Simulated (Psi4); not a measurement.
ClO3Re (SMILES [O]=[Re](=[O])(=[O])[Cl]), singlet, at a GFN2-xTB geometry (such geometries of metal compounds can be far from the true shape) (core potentials on Re), with bond 2-1 at 2.0 times its length; CAM-B3LYP/def2-SV(P) in Psi4.

Input for Psi4:
```
memory 2 GB

molecule mol {
0 1
  Re    0.168127   -0.013475   -0.119101
  O     2.151325    2.544900    0.644638
  O     0.904925   -1.467002    0.212262
  O    -0.329928    0.062255   -1.703911
  Cl   -1.558074    0.124877    1.103743
}

set basis def2-sv(p)
set reference rks
set df_basis_scf cc-pvtz-jkfit

energy('cam-b3lyp')
print_variables()
```

Question: What does Psi4 print? Leave out banner, timings and long lists.

Answer: 
```
   => Loading Basis Set <=

    Name: DEF2-SV(P)
    Role: ORBITAL
    Keyword: BASIS

    !!!  WARNING: ECP capability is in beta. Please check occupations closely.  !!!

         ---------------------------------------------------------
                                   SCF
               by Justin Turney, Rob Parrish, Andy Simmonett
                          and Daniel G. A. Smith
                              RKS Reference
         ---------------------------------------------------------

  ==> Geometry <==

    Molecular point group: c1
    Full point group: C1

    Geometry (in Angstrom), charge = 0, multiplicity = 1:

       Center              X                  Y                   Z               Mass
    ------------   -----------------  -----------------  -----------------  -----------------
         RE           0.091969812060    -0.087886008074    -0.129408686566   186.955750100000
         O            2.075167812060     2.470488991926     0.634330313434    15.994914619570
         O            0.828767812060    -1.541413008074     0.201954313434    15.994914619570
         O           -0.406085187940    -0.012156008074    -1.714218686566    15.994914619570
         CL          -1.634231187940     0.050465991926     1.093435313434    34.968852682000

  Running in c1 symmetry.

  Rotational constants: A =      0.08659  B =      0.06037  C =      0.04770 [cm^-1]
  Rotational constants: A =   2595.79736  B =   1809.85137  C =   1430.03159 [MHz]
  Nuclear repulsion =  250.614305033449000

  Charge       = 0
  Multiplicity = 1
  Electrons    = 56
  Nalpha       = 28
  Nbeta        = 28

  ==> Algorithm <==

  SCF Algorithm Type is DF.
  DIIS enabled.
  MOM disabled.
  Fractional occupation disabled.
  Guess Type is SAD.
  Energy threshold   = 1.00e-06
  Density threshold  = 1.00e-06
  Integral threshold = 1.00e-12

  ==> Primary Basis <==

  Basis Set: DEF2-SV(P)
    Blend: DEF2-SV(P)
    Number of shells: 37
    Number of basis functions: 85
    Number of Cartesian functions: 91
    Spherical Harmonics?: true
    Max angular momentum: 2

  Core potential: DEF2-SV(P)
    Number of shells: 4
    Number of ECP primitives: 10
    Number of ECP core electrons: 60
    Max angular momentum: 3

  ==> DFT Potential <==

   => LibXC <=

    Version 7.1.2
    S. Lehtola, C. Steigemann, M. J. T. Oliveira, and M. A. L. Marques,  SoftwareX 7, 1–5 (2018) (10.1016/j.softx.2017.11.002)

   => Composite Functional: CAM-B3LYP <=

    CAM-B3LYP Hyb-GGA Exchange-Correlation Functional

    T. Yanai, D. P. Tew, and N. C. Handy,  Chem. Phys. Lett. 393, 51 (2004) (10.1016/j.cplett.2004.06.011)

    Deriv               =              1
    GGA                 =           TRUE
    Meta                =          FALSE

    Exchange Hybrid     =           TRUE
    MP2 Hybrid          =          FALSE

   => Exchange Functionals <=

    0.3500         Becke 88 [omega = 0.3300]
    0.4600   Short-range recipe for B88 functional - erf [omega = 0.3300]

   => Exact (HF) Exchange <=

    0.4600            HF,LR [omega = 0.3300]
    0.1900               HF

   => Correlation Functionals <=

    0.1900   Vosko, Wilk & Nusair (VWN5)
    0.8100   Lee, Yang & Parr

   => LibXC Density Thresholds  <==

    XC_HYB_GGA_XC_CAM_B3LYP:  1.00E-14

   => Molecular Quadrature <=

    Radial Scheme          =       TREUTLER
    Pruning Scheme         =           NONE
    Nuclear Scheme         =       TREUTLER

    Blocking Scheme        =         OCTREE
    BS radius alpha        =              1
    Pruning alpha          =              1
    Radial Points          =             75
    Spherical Points       =            302
    Total Points           =         109264
    Total Blocks           =            904
    Max Points             =            256
    Max Functions          =             81
    Weights Tolerance      =       1.00E-15

Traceback (most recent call last):
  File "psi4", line 375, in <module>
  File "<string>", line 27, in <module>
  File "site-packages/psi4/driver/driver.py", line 533, in energy
  File "site-packages/psi4/driver/procrouting/proc.py", line 2760, in run_scf
  File "site-packages/psi4/driver/procrouting/proc.py", line 1939, in scf_helper
  File "site-packages/psi4/driver/procrouting/proc.py", line 1462, in scf_wavefunction_factory
  File "site-packages/psi4/driver/p4util/python_helpers.py", line 169, in _pybuild_basis
  File "site-packages/psi4/driver/qcdb/libmintsbasisset.py", line 722, in pyconstruct
  File "site-packages/psi4/driver/qcdb/libmintsbasisset.py", line 976, in construct

psi4.driver.qcdb.exceptions.BasisSetNotFound: BasisSet::construct: Unable to find a basis set for atom 1 for key JKFIT among:
  Shell Entries: ['RE']
  Basis Sets: [('CC-PVTZ-JKFIT', 'CC-PVTZ-JKFIT', None)]
  File Path: tmpgz10d_za, tmpgz10d_za, basis
  Input Blocks:

Printing out the relevant lines from the Psithon --> Python processed input file:
    ""","mol")
    core.IO.set_default_namespace("mol")
    core.set_global_option("BASIS", "def2-sv(p)")
    core.set_global_option("REFERENCE", "rks")
    core.set_global_option("DF_BASIS_SCF", "cc-pvtz-jkfit")
--> energy('cam-b3lyp')
    print_variables()

!----------------------------------------------------------------------------------!
!                                                                                  !
!  BasisSet::construct: Unable to find a basis set for atom 1 for key JKFIT among: !
!   Shell Entries: ['RE']                                                          !
!   Basis Sets: [('CC-PVTZ-JKFIT', 'CC-PVTZ-JKFIT', None)]                         !
!   File Path: tmpgz10d_za,                        !
!     tmpgz10d_za,                                 !
!     basis                                          !
!   Input Blocks:                                                                  !
!                                                                                  !
!----------------------------------------------------------------------------------!

QcdbException BasisSetNotFound: BasisSet::construct: Unable to find a basis set for atom 1 for key JKFIT among:
  Shell Entries: ['RE']
  Basis Sets: [('CC-PVTZ-JKFIT', 'CC-PVTZ-JKFIT', None)]
  File Path: tmpgz10d_za, tmpgz10d_za, basis
  Input Blocks:
```

The input was rejected before any calculation.
